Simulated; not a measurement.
C2H4F, SMILES [CH2]CF, multiplicity 2.

Geometry: TPSSh-D3(BJ)/def2-TZVP. The isomer is the one that the SMILES or the coordinates give; other isomers of the formula were not compared.

Two levels are set side by side: PBE/def2-TZVPD and CAM-B3LYP/def2-TZVPD. Energy differences of separate SCF runs at the same geometry; the states with an electron removed or added have multiplicity 1 and 1. Differences are taken from unrounded values.

```
quantity                         CAM-B3LYP   PBE  PBE minus CAM-B3LYP
-------------------------------  ---------  ----  -------------------
vertical ionisation energy (eV)       9.46  9.26                -0.20
```
